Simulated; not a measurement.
# (ScN)1(HfN)3 [001] superlattice, started as rocksalt type: from the cell to its phonons, part 2 of 2

How does (ScN)1(HfN)3 [001] superlattice, started as rocksalt type vibrate, and is this structure a minimum?

DFT PBE, scalar-relativistic, plane waves, PAW.

So far. Step 3 (Relaxing to small forces for the phonons): The largest force component left is 0.89 meV/Å and the pressure is 0.005 GPa, within the tolerances set. The cell now holds 11.66 Å³/atom. The relaxed cell has a = 3.211, c = 9.046 Å (conventional setting).

The structure was built from a prototype and need not be the compound's stable phase.

### 4. Modes at Γ

The zone centre is the only wavevector solved here; it holds the modes that light can see, as far as symmetry allows. No field response is asked, since the mesh shows no gap.

input.yaml

```yaml
crystal:
  lattice:
    - [2.2705287423, 2.2705287423, 0.0]
    - [-2.2705287423, 2.2705287423, 0.0]
    - [0.0, 0.0, 9.0462349434]
  atoms:
    - { symbol: Hf, position: [0.5, 0.5, 0.245644371] }
    - { symbol: Hf, position: [0.0, 0.0, 0.5] }
    - { symbol: Hf, position: [0.5, 0.5, 0.754355629] }
    - { symbol: "N", position: [0.5, 0.5, 0.0] }
    - { symbol: "N", position: [0.0, 0.0, 0.2487007875] }
    - { symbol: "N", position: [0.5, 0.5, 0.5] }
    - { symbol: "N", position: [0.0, 0.0, 0.7512992125] }
    - { symbol: Sc, position: [0.0, 0.0, 0.0] }
kpoints:
  mp_grid: { grid: [12, 12, 4] }
hamiltonian:
  xc: pbe
scf:
  occupations: { method: methfessel_paxton, width: 0.2 }
output:
  eigenvalues: true
phonons:
  method: dfpt
```

On the command line:

```
$ dft run input.yaml --threads 8 --pin off --max-ram 14336MiB --backend cpu --events-out ev --progress --plain --runs-dir out
```

Numbers of over 12 decimals in the logs are rounded to 6 here.

The program printed:

```text
zone centre: on kpoints.mp_grid the ground state, and the responses unless they are solved on pairs of k-points, stand on 129 of the mesh's 576 k-points, reduced under 4 symmetry operations, with k and −k counted as one. Each operation leaves every solved displacement unchanged or reverses it
[...]
Crystal: 8 atoms, lattice volume = 93.272 Å³
Basis set: ecut = 420 eV, 1831 PW (Γ), exchange–correlation on 48×48×128 points (8 copies of the dense FFT grid, shifted against one another)
Bands: 66, of which v1, the nominal top of the filled ones, is band 55 counted from 1 (54 counted from 0)
Symmetry: 16 space group operations
k-points: 129 of 576 (irreducible under 4 space group operations, time reversal used)
[...]
SCF iter   1: F=—  HF=-50850.058737 eV  |F-HF|=—  |Δ(HF+E_count)|=         —  Δρ=4.46e-3  dr2=3.31e-2  ethr=1.77e-3  ⟨swp⟩=4.3  Hψ=24590  notcnv=0
[...]
SCF iter  14: F=-50850.051994 eV  HF=-50850.051994 eV  |F-HF|=7.28e-12  |Δ(HF+E_count)|=  7.28e-12  S|Δr|=    0.00e0  Δρ=7.93e-8  dr2=6.44e-12  ethr=1.00e-12  ⟨swp⟩=11.3  Hψ=49459  notcnv=0
SCF 1 converged in 14 iterations: F = -50850.051994 eV  dr2 = 6.44e-12
[...]
DFPT response loops at Γ: preconditioner auto → Kerker (q_TF=auto, 2.800 Å⁻¹) (partly filled bands, converged f_vac=0.000); β = 1.00, the filter's whole step (`scf.mixing.beta` (0.50) is not read by the response loops under this deck's `scf.mixing.preconditioner`; to damp them name `kerker` or `kerker_dos`, under which they read `scf.mixing.beta`, and type it under 1.00, their step now; both keys bind the ground state too); Broyden in place of MSR1
SCF converged after 14 iterations
[...]
Free energy (F): -50850.051994 eV
[...]
Internal energy: -50850.053052 eV  (E = F + TS)
E sigma→0 (E₀):  -50850.052259 eV
Entropy (-TS):   0.001058 eV (0.132 meV/atom)
Fermi energy:    21.131829 eV
[...]
--- Band table (eV; the first three rows and the last of 129) ---
  k-point 0: bands = [... 51 lower, 18.5795, 18.6372, 18.6372, 18.8788, 19.5700, 21.1833, 21.1833, 21.4537, ... 7 higher]
  k-point 1: bands = [... 51 lower, 17.9498, 18.4874, 18.4874, 18.6561, 19.8504, 21.3271, 21.5258, 21.5258, ... 7 higher]
  k-point 2: bands = [... 51 lower, 18.0218, 18.3038, 18.3038, 18.4779, 20.1046, 21.1668, 22.3215, 22.3215, ... 7 higher]
  k-point 128: bands = [... 51 lower, 16.8059, 16.8401, 19.9851, 19.9851, 20.0266, 20.0266, 24.8496, 24.8496, ... 7 higher]
--- Phonons (Γ-DFPT): 12 representative perturbations + reference, on 129 of 576 k-points (Σ response iterations 46) ---
  k mesh reduced under 4 symmetry operations, with k and −k counted as one. Each operation leaves every solved displacement unchanged or reverses it
  ASR residual: 1.982e-4 → 0.000e0 eV/Å²; symmetrization residual: 3.354e-6 eV/Å²
  ASR residual per site (eV/Å²): 8.41e-6 1.14e-4 8.41e-6 1.45e-5 9.92e-5 6.68e-5 9.92e-5 1.98e-4
  Γ frequencies (cm⁻¹): 0.00 0.00 0.00 106.39 106.39 122.54 122.54 133.40 140.05 210.79 210.79 271.27 446.21 446.21 452.55 467.89 467.89 480.65 481.46 483.41 483.41 484.65 484.65 516.64
  non-analytic LO–TO correction: not included (Born effective charges unavailable; polar crystals: no LO–TO splitting at Γ)
```

Elapsed: 3.2 min, on 8 threads of Intel Xeon Platinum 8488C (Sapphire Rapids), shared host; peak memory 2.9 GiB; 23 min of CPU time.

Reading the cycles: dr2 is the Hartree energy of the density residual (eV), the measure of convergence; HF is the Harris–Foulkes estimate of the energy, which meets the free energy F at convergence.

Numbers from this step:

| Quantity | Value |
| --- | --- |
| sum-rule residual before enforcement | 1.98e-4 eV/Å² |
| point group | 4/mmm |
| highest optical mode at the zone centre (no LO-TO term) | 516.6 cm⁻¹ |
| lowest optical zone-centre mode | 106.4 cm⁻¹ |

Patterns of degenerate modes are one choice out of their space. The modes at Γ (shares of kinetic energy by element, %):

```csv
mode,frequency (cm⁻¹),symmetry,Hf %,N %,Sc %
1,0.0,acoustic,84,9,7
2,0.0,acoustic,84,9,7
3,0.0,acoustic,84,9,7
4,106.4,Eg,96,4,0
5,106.4,Eg,96,4,0
6,122.5,Eu,89,5,6
7,122.5,Eu,89,5,6
8,133.4,A1g,100,0,0
9,140.1,A2u,95,1,5
10,210.8,Eu,18,8,74
11,210.8,Eu,18,8,74
12,271.3,A2u,16,5,79
13,446.2,Eu,1,89,10
14,446.2,Eu,1,89,10
15,452.6,A2u,1,99,0
16,467.9,Eg,4,96,0
17,467.9,Eg,4,96,0
18,480.6,A1g,0,100,0
19,481.5,A2u,4,86,9
20,483.4,Eu,6,91,2
21,483.4,Eu,6,91,2
22,484.6,Eu,2,98,0
23,484.6,Eu,2,98,0
24,516.6,A2u,0,100,0
```

Displacements in mode 4 (106.4 cm⁻¹), the largest set to 1:
```
Hf1  1.00 -0.06  0.00
Hf2  0.00  0.00  0.00
Hf3 -1.00  0.06  0.00
N4   0.00  0.00  0.00
N5   0.77 -0.05  0.00
N6   0.00  0.00  0.00
N7  -0.77  0.05  0.00
Sc8  0.00  0.00  0.00
```

Displacements in mode 11 (210.8 cm⁻¹), the largest set to 1:
```
Hf1 -0.17  0.00  0.00
Hf2  0.04  0.00  0.00
Hf3 -0.17  0.00  0.00
N4   0.59  0.00  0.00
N5   0.02  0.00  0.00
N6  -0.04  0.00  0.00
N7   0.02  0.00  0.00
Sc8  1.00  0.00  0.00
```

Before it was imposed, the acoustic sum rule was missed by 2.0e-4 eV/Å². Small misses are needed for a sound result but don't prove that mesh and cutoff are converged. The lowest optical mode is real, 106 cm⁻¹.

### 5. Another isotope, element Hf, natural mass 178.486 amu

An isotope changes the mass and not the force constants, so no new electronic calculation is needed; the shifts show which modes move this element.

The same force constants with the mass of Hf changed from 178.486 to 173.940 u (phonopy, no LO-TO term). Both lists are sorted by frequency; levels can cross, so a row need not hold one and the same mode. Modes under 3 cm⁻¹ are left out. Isotope shifts, by row:

```csv
q,rank,natural mass (cm⁻¹),changed mass (cm⁻¹)
0 0 0,4,106.4,107.7
0 0 0,5,106.4,107.7
0 0 0,6,122.5,124
0 0 0,7,122.5,124
0 0 0,8,133.4,135.1
0 0 0,9,140.1,141.8
0 0 0,10,210.8,211.3
0 0 0,11,210.8,211.3
0 0 0,12,271.3,271.8
0 0 0,13,446.2,446.2
0 0 0,14,446.2,446.2
0 0 0,15,452.6,452.6
0 0 0,16,467.9,468.2
0 0 0,17,467.9,468.2
0 0 0,18,480.6,480.6
0 0 0,19,481.5,481.7
0 0 0,20,483.4,483.8
0 0 0,21,483.4,483.8
0 0 0,22,484.6,484.8
0 0 0,23,484.6,484.8
0 0 0,24,516.6,516.6
```

A mode of this element alone would shift by +1.30 %. The highest zone-centre frequency without the field goes from 516.6 to 516.6 cm⁻¹ (+0.0 %). The product of the frequency ratios over all optical modes at Γ is 1.087; the product rule, (m/m′)^(3k/2) (M′/M)^(3/2) with k = 3 such atoms and M the mass of the cell, gives 1.087.

### 6. Isotope substitution, element N, natural mass 14.007 amu

The same for N, from 14.01 to 15.00 u.

The same force constants with the mass of N changed from 14.007 to 15.000 u (phonopy, no LO-TO term). Both lists are sorted by frequency; levels can cross, so a row need not hold one and the same mode. Modes under 3 cm⁻¹ are left out. Isotope shifts, by row:

```csv
q,rank,natural mass (cm⁻¹),changed mass (cm⁻¹)
0 0 0,4,106.4,106.2
0 0 0,5,106.4,106.2
0 0 0,6,122.5,122.3
0 0 0,7,122.5,122.3
0 0 0,8,133.4,133.4
0 0 0,9,140.1,140
0 0 0,10,210.8,210.2
0 0 0,11,210.8,210.2
0 0 0,12,271.3,270.8
0 0 0,13,446.2,432.8
0 0 0,14,446.2,432.8
0 0 0,15,452.6,437.5
0 0 0,16,467.9,452.9
0 0 0,17,467.9,452.9
0 0 0,18,480.6,464.5
0 0 0,19,481.5,467.5
0 0 0,20,483.4,468.5
0 0 0,21,483.4,468.5
0 0 0,22,484.6,468.8
0 0 0,23,484.6,468.8
0 0 0,24,516.6,499.2
```

A mode of this element alone would shift by -3.37 %. The highest zone-centre frequency without the field goes from 516.6 to 499.2 cm⁻¹ (-3.4 %). The product of the frequency ratios over all optical modes at Γ is 0.669; the product rule, (m/m′)^(3k/2) (M′/M)^(3/2) with k = 4 such atoms and M the mass of the cell, gives 0.669.

### 7. Results

* space group after relaxation (within 0.01 Å): P4/mmm
* volume per atom: 11.7 Å³
* electronic character: no gap on this mesh
* highest optical mode at the zone centre (no LO-TO term): 517 cm⁻¹
* lowest optical zone-centre mode: 106 cm⁻¹
* imaginary modes at Γ (the only wavevector solved): none

In words: The structure is stable against zone-centre distortions, since no mode there is imaginary; other wavevectors were not solved, so zone-boundary instabilities are untested. The optical modes at Γ span 106 to 517 cm⁻¹. No dispersion was computed. The highest mode in this list at Γ, 516.6 cm⁻¹, is mostly motion of N (100 % of the kinetic energy). With no gap, or one that is small against the smearing, the frequencies hang on the k mesh and the smearing, most of all near Kohn anomalies. The phonon runs are without spin polarisation, although the cell has an odd electron count. Spin-orbit coupling is left out, which can matter for the heavy elements here. The starting cell was built on a prototype and not taken from a measurement, so the phase need not exist. These are harmonic frequencies at zero temperature: anharmonic shifts, linewidths and thermal expansion are left out.

[Logs are printed without paths, hosts, clocks, repeated set-up lines and the standing remarks that a program may print on its own settings, such as how far it seeks lower states.]

[Hosts, paths, dates, database ids (printed as entryN), source tags and the programs' standing remarks are cut or masked in the printed files.]
